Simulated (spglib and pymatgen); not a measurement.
CuAgGeSe₃: one structure

Here is the system:

```cif
data_Ag2Cu2Ge2Se6
_chemical_formula_sum 'Cu2 Ag2 Ge2 Se6'
_space_group_name_H-M_alt 'P 1'
_space_group_IT_number 1
_cell_length_a 7.05516
_cell_length_b 7.05516
_cell_length_c 7.18096
_cell_angle_alpha 100.734
_cell_angle_beta 100.734
_cell_angle_gamma 119.495
loop_
_space_group_symop_operation_xyz
  'x, y, z'
loop_
_atom_site_label
_atom_site_type_symbol
_atom_site_fract_x
_atom_site_fract_y
_atom_site_fract_z
_atom_site_occupancy
Cu1 Cu 0.80820 0.97396 0.14919 1
Cu2 Cu 0.97396 0.80820 0.64919 1
Ag1 Ag 0.64608 0.13620 0.63676 1
Ag2 Ag 0.13620 0.64608 0.13676 1
Ge1 Ge 0.45752 0.29044 0.11863 1
Ge2 Ge 0.29044 0.45752 0.61863 1
Se1 Se 0.24142 0.74270 0.53137 1
Se2 Se 0.74270 0.24142 0.03137 1
Se3 Se 0.07934 0.94432 0.00700 1
Se4 Se 0.94432 0.07934 0.50700 1
Se5 Se 0.44595 0.59667 0.00006 1
Se6 Se 0.59667 0.44595 0.50006 1
```

What is the symmetry of this crystal? Give space group, standard cell and sites.

Monoclinic, point group m, Pearson symbol mS24; the primitive cell holds 12 atoms. Sites, in one of the equivalent choices of origin:

Space group Cc (No. 9); a = 7.109 Å, b = 12.189 Å, c = 7.181 Å, α = 90.00°, β = 111.70°, γ = 90.00°

```
atom  site  symmetry       x       y       z
----  ----  --------  ------  ------  ------
Cu      4a         1  0.3911  0.5829  0.1492
Ag      4a         1  0.3911  0.2549  0.1368
Ge      4a         1  0.3740  0.0835  0.6186
Se      4a         1  0.4921  0.7494  0.0314
Se      4a         1  0.0118  0.0675  0.5070
Se      4a         1  0.0213  0.5754  0.0001
```

The structure is the DFT-relaxed one (GGA, GGA+U or r2SCAN) of Materials Project entry mp-1213114. (spglib and pymatgen; tolerance 0.01 Å.)
